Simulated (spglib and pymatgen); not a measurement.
An unreduced description of a crystal follows.

```xyz
18
Lattice="13.1737 -7.6059 5.9403 8.7825 0.0000 0.0000 8.7825 0.0000 5.9403" Properties=species:S:1:pos:R:3 pbc="T T T"
Pb    19.7418    -6.8060     7.2785
Pb     9.2272    -3.8060     4.3084
Pb    13.6185    -2.2001     4.3084
Pb    18.9369    -2.2001     7.2785
Pb    21.5961    -6.8060    10.2487
Pb    14.5456    -3.8060     7.2785
Si    16.2777    -6.8060     5.7935
Si    25.0602    -6.8060     8.7636
Zr    15.1596    -4.8694     4.3084
Zr    11.8864    -4.2707     5.7935
Zr     4.2220    -1.1366     1.3383
Zr     7.4952    -1.7354     2.8233
Zr    10.7684    -1.1366     4.3084
Zr    22.8241    -6.8060     7.2785
Zr    17.3957    -4.8694     7.2785
Zr    20.6689    -4.2707     8.7636
Zr    27.2963    -6.8060    10.2487
Zr    16.2776    -1.7354     5.7935
```

Question: Find the space group, the conventional cell and the occupied Wyckoff positions.

Answer: Hexagonal, point group 6/mmm, Pearson symbol hP18; the primitive cell holds 18 atoms. Sites, in one of the equivalent choices of origin:

Space group P6₃/mcm (No. 193); a = b = 8.782 Å, c = 5.940 Å, α = β = 90.00°, γ = 120.00°

```
atom  site  symmetry       x       y       z
----  ----  --------  ------  ------  ------
Zr      4d       3.2  0.3333  0.6667  0.0000
Zr      6g       m2m  0.2546  0.2546  0.7500
Si      2b      -3.m  0.0000  0.0000  0.0000
Pb      6g       m2m  0.3944  0.3944  0.2500
```

The structure is the DFT-relaxed one (GGA, GGA+U or r2SCAN) of Materials Project entry mp-1188445. Worked out with spglib and pymatgen to 0.01 Å.
